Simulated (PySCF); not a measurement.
Gas-phase reaction: 2 GaH₃ → Ga₂H₆

Computed with PySCF and rigid-rotor harmonic-oscillator thermochemistry at 1 bar. † marks an energy on the PBE0/def2-TZVP geometry and frequencies; other levels use their own. CCSD(T) freezes the core. 6-31G* has spherical d functions here. All species are closed-shell singlets. B3LYP is the form with VWN-RPA correlation. Ga: all electrons, no relativistic terms. GaH₃, Ga₂H₆: computed as isolated molecules; such fragments, hydroxides, amides, oligomers or adducts are transient or little studied in the gas. CCSD(T) isn't extrapolated to the basis-set limit; its ΔH°(298 K) is -101.7 kJ in def2-SVP and -116.0 kJ in def2-TZVPP. The harmonic model lacks anharmonicity and excited electronic states, which grow with temperature; levels with a mode under 35 cm⁻¹ are left out.

| level | ΔE electronic, kJ | ΔH°(298 K), kJ | ΔS°(298 K), J/K | ΔG°(1800 K), kJ |
|---|---|---|---|---|
| B3LYP/def2-TZVP† | -99 | -89 | -140 | 147 |
| CCSD(T)/def2-TZVPP† | -126 | -116 | -140 | 120 |
| HF/6-31G* | -60 | -50 | -140 | 185 |
| HF/def2-TZVP† | -71 | -61 | -140 | 175 |
| PBE0/def2-QZVP† | -121 | -111 | -140 | 125 |
| PBE0/def2-SVP† | -124 | -114 | -140 | 122 |
| PBE0/def2-TZVP | -122 | -112 | -140 | 124 |
| ωB97M-V/def2-TZVP† | -115 | -105 | -140 | 131 |
| ωB97X-V/def2-TZVP† | -116 | -106 | -140 | 130 |
ΔH° is lowest at CCSD(T)/def2-TZVPP† and highest at HF/6-31G*. No reference value is set beside these.
